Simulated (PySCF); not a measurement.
Gas-phase reaction: 3 Cd + 3 CH3CHF2 ⇌ 3 CdF2 + 2 C3H6 (cyclic)

Method: PySCF energies plus ideal-gas RRHO corrections (1 bar). † marks an energy on the PBE0/def2-TZVP geometry and frequencies. CCSD(T) freezes the core. All species are closed-shell singlets. B3LYP is the form with VWN-RPA correlation. Cd: scalar-relativistic def2 core potential, no spin-orbit coupling. CCSD(T) isn't extrapolated to the basis-set limit; its ΔH°(298 K) is 185.4 kJ in def2-SVP and 162.1 kJ in def2-TZVPP. The harmonic model lacks anharmonicity and excited electronic states, which grow with temperature; levels with a mode under 35 cm⁻¹ are left out. Internal rotation in CH3CHF2 is treated as a harmonic vibration of one conformer, which makes the entropy rough.

```json
[
 {"level": "B3LYP/def2-TZVP†", "ΔE electronic, kJ": "221", "ΔH°(298 K), kJ": "200", "ΔS°(298 K), J/K": "-84", "ΔG°(1200 K), kJ": "293"},
 {"level": "BLYP/def2-TZVP†", "ΔE electronic, kJ": "209", "ΔH°(298 K), kJ": "188", "ΔS°(298 K), J/K": "-84", "ΔG°(1200 K), kJ": "281"},
 {"level": "CCSD(T)/def2-SVP†", "ΔE electronic, kJ": "206", "ΔH°(298 K), kJ": "185", "ΔS°(298 K), J/K": "-84", "ΔG°(1200 K), kJ": "279"},
 {"level": "r2SCAN/def2-TZVP†", "ΔE electronic, kJ": "127", "ΔH°(298 K), kJ": "106", "ΔS°(298 K), J/K": "-84", "ΔG°(1200 K), kJ": "199"},
 {"level": "ωB97M-V/def2-TZVP†", "ΔE electronic, kJ": "137", "ΔH°(298 K), kJ": "116", "ΔS°(298 K), J/K": "-84", "ΔG°(1200 K), kJ": "209"}
]
```
ΔH° is lowest at r2SCAN/def2-TZVP† and highest at B3LYP/def2-TZVP†. No reference value is set beside these.
